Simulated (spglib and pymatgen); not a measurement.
Space group Pnma (No. 62); a = 7.5346 Å, b = 4.6246 Å, c = 7.7114 Å, α = 90.00°, β = 90.00°, γ = 90.00°

| atom | site | symmetry | x | y | z |
|---|---|---|---|---|---|
| Eu | 4c | .m. | 0.4843 | 0.2500 | 0.3196 |
| Al | 4c | .m. | 0.1545 | 0.7500 | 0.4274 |
| Au | 4c | .m. | 0.2002 | 0.2500 | 0.6087 |

Task: List the spots of the zero-order Laue zone for the beam along [210].

Result: one of each Friedel pair, out to 0.94 1/Å (kinematic intensities, thin crystal, no double diffraction; above 0.5 % of the strongest):

```
hkl      g (1/Å)  d (Å)  I (%)
-------  -------  -----  -----
002        0.259  3.856    8.2
004        0.519  1.928    100
1 -2 2     0.521  1.918     35
1 -2 -2    0.521  1.918     35
1 -2 3     0.597  1.676     35
1 -2 -3    0.597  1.676     35
1 -2 4     0.688  1.453    3.3
1 -2 -4    0.688  1.453    3.3
1 -2 5     0.791  1.265     43
1 -2 -5    0.791  1.265     43
1 -2 6     0.900  1.111     21
1 -2 -6    0.900  1.111     21
2 -4 1     0.914  1.094    4.8
2 -4 -1    0.914  1.094    4.8
2 -4 2     0.941  1.062     14
2 -4 -2    0.941  1.062     14
```

The structure is the DFT-relaxed one (GGA, GGA+U or r2SCAN) of Materials Project entry mp-1103193. (spglib and pymatgen; tolerance 0.01 Å.)
